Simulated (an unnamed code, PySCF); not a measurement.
System: H2B, doublet: symmetric bend, bond length relaxed. Scanned: H-B-H angle. Other coordinates (B-H bond length) were minimised at PBE0/def2-TZVP.

Methods: UKS-BP86/6-31G* = unrestricted BP86/6-31G*, spherical d (PySCF); NEVPT4(SD)/cc-pVDZ = FIC NEVPT4(SD) on CASSCF(5,6)/cc-pVDZ, frozen core run with the unnamed code; CCSDT(Q)/cc-pVDZ = CCSDT(Q) on UHF/cc-pVDZ, frozen core run with the unnamed code.

Energies in mEh, each method relative to its own lowest point.

| a / ° | UKS-BP86/6-31G* | NEVPT4(SD)/cc-pVDZ | CCSDT(Q)/cc-pVDZ |
|---|---|---|---|
| 168.72 | … | 12.4 | 12.7 |
| 158.01 | 7.6 | 8.5 | 8.7 |
| 150.43 | 4.9 | 5.4 | 5.5 |
| 138.99 | 1.4 | 1.4 | 1.5 |
| 128.52 | 0.0 | 0.0 | 0.0 |
| 120.75 | … | 0.9 | … |
| 109.44 | 4.9 | 5.7 | 5.6 |
| 102.02 | 10.3 | 11.5 | 11.3 |
| 89.42 | 24.6 | 26.7 | 26.5 |
| 78.89 | 42.4 | 45.1 | 44.8 |
| 69.56 | 63.3 | 66.1 | 65.7 |
| 60 | 89.9 | 92.7 | 92.2 |

**Question.** Some entries are withheld; supply them.

**Answer.** 
- 168.72, UKS-BP86/6-31G*: 10.7
- 120.75, UKS-BP86/6-31G*: 0.7
- 120.75, CCSDT(Q)/cc-pVDZ: 0.8

The scan ran from 180.0 to 60.0; beyond the range shown the relaxed coordinates jump or full CI changes its symmetry label.
